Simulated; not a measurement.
Unnamed-code run on CoGa (P4mm, 2 atoms in the cell): self-consistent single point.

Method: PBE (plane waves, PAW; the unnamed code).

```xyz
2
Lattice="2.8886 0.0000 0.0000 0.0000 2.8886 0.0000 0.0000 0.0000 2.8886" Properties=species:S:1:pos:R:3 pbc="T T T"
Ga     1.4443     1.4443     1.4943
Co     0.0000     0.0000     0.0000
```

Reference input (self-consistent single point, DFT, PBE, plane waves, default PAW files): basis.ecutwfc = 420 eV; kpoints.mp_grid.grid = 11 11 11; hamiltonian.xc = pbe; hamiltonian.pseudopotentials = {kind: paw} (the program's default PAW files); scf.occupations.method = gaussian; scf.occupations.width = 0.1 eV. This run's input differs from it in these lines:

Input for the unnamed code:
```diff
@@ -12,3 +12,3 @@
 kpoints:
-  mp_grid: { grid: [11, 11, 11] }
+  mp_grid: { grid: [8, 8, 8], shift: [0.5, 0.5, 0.5] }
 hamiltonian:
```

Output, abridged:

```
SCF iter   1: F=—  HF=-8909.681215 eV  |F-HF|=—  |Δ(HF+E_count)|=         —  Δρ=2.27e-3  dr2=5.66e-4  ethr=1.77e-3  ⟨swp⟩=5.3  Hψ=3109  notcnv=0
all-band conjugate gradients solve this SCF's bands
preconditioner: auto → none
SCF iter   2: F=—  HF=-8909.681388 eV  |F-HF|=—  |Δ(HF+E_count)|=   1.73e-4  Δρ=8.76e-4  dr2=6.05e-5  ethr=1.89e-6  ⟨swp⟩=2.0  Hψ=1682  notcnv=0
SCF iter   3: F=—  HF=-8909.681367 eV  |F-HF|=—  |Δ(HF+E_count)|=   2.04e-5  Δρ=1.55e-4  dr2=1.46e-6  ethr=2.02e-7  ⟨swp⟩=2.2  Hψ=1198  notcnv=0
SCF iter   4: F=—  HF=-8909.681368 eV  |F-HF|=—  |Δ(HF+E_count)|=   1.00e-6  Δρ=6.30e-5  dr2=2.45e-7  ethr=4.88e-9  ⟨swp⟩=2.1  Hψ=1142  notcnv=0
iter 5 did not close the SCF: its close was put off for the readings that it lacked (scf_convergence_deferred on its scf_iter line)
SCF iter   5: F=-8909.681368 eV  HF=-8909.681368 eV  |F-HF|=3.89e-8  |Δ(HF+E_count)|=   9.99e-8  Δρ=1.91e-5  dr2=1.75e-8  ethr=8.15e-10  ⟨swp⟩=2.0  Hψ=1076  notcnv=0
SCF iter   6: F=-8909.681368 eV  HF=-8909.681368 eV  |F-HF|=5.95e-10  |Δ(HF+E_count)|=   4.06e-8  Δρ=2.22e-6  dr2=2.43e-10  ethr=5.82e-11  ⟨swp⟩=3.0  Hψ=2374  notcnv=0
SCF 1 converged in 6 iterations: F = -8909.681368 eV  dr2 = 2.43e-10
Free energy (F): -8909.681368 eV
Internal energy: -8909.676593 eV  (E = F + TS)
E sigma→0 (E₀):  -8909.678981 eV
Entropy (-TS):   -0.004775 eV (-2.388 meV/atom)
Fermi energy:    16.719087 eV
--- Forces (eV/Å), atoms counted from 1 ---
  atom   1  Ga     0.00000000     0.00000000    -0.29315744
  atom   2  Co    -0.00000000     0.00000000     0.29315868
--- Stress (GPa, compression-positive) ---
       -1.085826       0.000000       0.000000
        0.000000      -1.085826       0.000000
        0.000000       0.000000      -1.252622
  P = ⅓ Tr σ = -1.1414 GPa (-11.414 kbar)
  The stress holds the Pulay correction. Without it, at fixed plane waves, as pw.x and ABINIT print it: P = -1.2609 GPa
```

The run converged in 6 iterations. Against the reference run the free energy drops by 2.0 meV/atom, the pressure hardly changes (-1.09 to -1.14 GPa) and the largest force stays at 0.293 eV/Å.

The starting cell has typed, rounded lattice constants, without a prior relaxation at this level. Its lattice was rescaled by up to half a per cent. One atom was moved a little off its site on purpose. Spin polarisation is off. The unnamed code's pressure includes its estimate of the finite-basis (Pulay) stress.
